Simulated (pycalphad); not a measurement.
Computed with pycalphad from the COST 507 light-alloy database (1999), at 1 atm. These are 1990s assessments: newer ones move some temperatures and phases. Amounts are mole fractions of atoms.

### Question
Give the equilibrium state of Ti-37.44Al (wt.%) at 1352 °C.

### Answer
```
T = 1625.00 K, P = 101325 Pa, N = 1 mol of atoms
G = -114485 J/mol, H = 4580 J/mol, S = 73.27 J/(mol K)  (SER reference)
chemical potentials (J/mol): Ti -114625, Al -114353
phase             fraction      x(Ti)      x(Al)
ALTI                0.9873     0.4844     0.5156
HCP_A3              0.0127     0.5347     0.4653
```

Database names, with the compositions (at.%) that they take in these runs: ALTI: Al 51-54 Ti 46-49. HCP_A3 is hcp.
